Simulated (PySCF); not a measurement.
C₄H₅BO₂, SMILES C=CB1OC=CO1. Atoms are numbered in the order given.

```xyz
12

C     -0.3661     2.6817     0.0000
C      0.5856     1.7390     0.0000
B      0.2423     0.2260     0.0000
O     -1.0417    -0.2996     0.0000
C     -0.8831    -1.6649     0.0000
C      0.4229    -1.9667     0.0000
O      1.1641    -0.8084     0.0000
H     -1.4288     2.4125     0.0000
H     -0.1307     3.7523     0.0000
H      1.6387     2.0452     0.0000
H     -1.7733    -2.2911     0.0000
H      0.9484    -2.9198     0.0000
```
Charge 0, spin multiplicity 1.

Coordinates come from a ωB97X-D3(BJ)/def2-SVP optimisation. The structure was generated by enumeration, and PubChem lists no compound with its InChIKey, so it may never have been made. The values are those of a single conformer.

All values below come from ωB97X-D3(BJ)/def2-SVP in PySCF.

No scaling factor is applied to the harmonic values.

Computed harmonic wavenumbers and intensities:
```csv
mode,ν (cm⁻¹),IR (km/mol),Raman (Å⁴/amu),depolarisation,moving atoms (share of kinetic energy)
1,83,1.1,3.1,0.75,"C 49 %, H 27 %, O 17 %"
2,165,1.2,2.8,0.56,"C 45 %, H 23 %, O 22 %, B 9 %"
3,220,3.6,1.7,0.75,"H 36 %, C 28 %, O 25 %, B 12 %"
4,417,0.8,4.3,0.36,"C 52 %, O 27 %, H 15 %"
5,500,0.3,7.5,0.75,"H 51 %, O 20 %, C 19 %, B 9 %"
6,598,0.0,2.9,0.75,"C 47 %, H 26 %, O 26 %"
7,609,1.2,1.1,0.36,"C 59 %, H 20 %, O 17 %"
8,751,85.3,1.6,0.75,"B 52 %, H 27 %, C 13 %, O 8 %"
9,784,13.5,3.7,0.75,"H 68 %, C 19 %"
10,853,0.3,2.8,0.05,"O 80 %, H 11 %"
11,887,0.0,1.4,0.75,"H 66 %, C 33 %"
12,906,15.5,3.1,0.75,"C 52 %, O 40 %"
13,1013,9.1,4.2,0.69,"H 78 %, C 15 %"
14,1022,33.1,1.3,0.75,"H 74 %, C 26 %"
15,1058,9.8,0.6,0.75,"H 90 %, C 10 %"
16,1115,31.0,4.1,0.75,"C 37 %, O 35 %, H 28 %"
17,1137,18.1,15.8,0.59,"H 63 %, C 23 %, O 14 %"
18,1195,33.8,1.9,0.74,"B 38 %, H 25 %, O 19 %, C 19 %"
19,1215,72.5,0.5,0.58,"H 30 %, O 28 %, C 28 %, B 14 %"
20,1281,61.2,16.0,0.24,"H 67 %, C 18 %, B 9 %"
21,1376,150.0,12.4,0.75,"H 41 %, B 34 %, C 16 %, O 9 %"
22,1407,40.0,1.3,0.33,"H 37 %, C 28 %, B 23 %, O 12 %"
23,1469,196.1,43.5,0.36,"H 53 %, B 28 %, C 16 %"
24,1696,10.4,50.6,0.11,"C 88 %, H 11 %"
25,1733,49.3,84.8,0.22,"C 85 %, H 12 %"
26,3157,9.4,77.0,0.14,H 95 %
27,3193,3.8,117.5,0.27,"H 91 %, C 9 %"
28,3255,6.1,72.6,0.66,"H 89 %, C 11 %"
29,3292,3.4,65.0,0.75,"H 92 %, C 8 %"
30,3318,2.0,125.0,0.12,"H 89 %, C 11 %"
```
